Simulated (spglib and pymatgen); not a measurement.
# Rb₂MnAgF₆ in Fm-3m

Space group Fm-3m (No. 225); a = b = c = 8.7738 Å, α = β = γ = 90.00°

| atom | site | symmetry | x | y | z |
|---|---|---|---|---|---|
| Rb | 8c | -43m | 0.2500 | 0.2500 | 0.2500 |
| Mn | 4a | m-3m | 0.0000 | 0.0000 | 0.0000 |
| Ag | 4b | m-3m | 0.5000 | 0.5000 | 0.5000 |
| F | 24e | 4m.m | 0.0000 | 0.0000 | 0.2248 |

**Question.** What layers does a cut along (110) meet, and what is the surface unit cell?

**Answer.** Surface mesh 6.204 Å × 8.774 Å, angle 90.0°, area 54.43 Å². The stacking repeats (up to a lateral shift) every 3.102 Å. Layers (atoms within 0.1 Å grouped), per mesh:

| layer | height (Å) | atoms | gap to next (Å) |
|---|---|---|---|
| 1 | 0.00 | Ag F2 Mn Rb2 | 1.39 |
| 2 | 1.39 | F2 | 0.31 |
| 3 | 1.71 | F2 | 1.39 |

The structure is the DFT-relaxed one (GGA, GGA+U or r2SCAN) of Materials Project entry mp-1110606. Analysis: spglib and pymatgen, 0.01 Å.
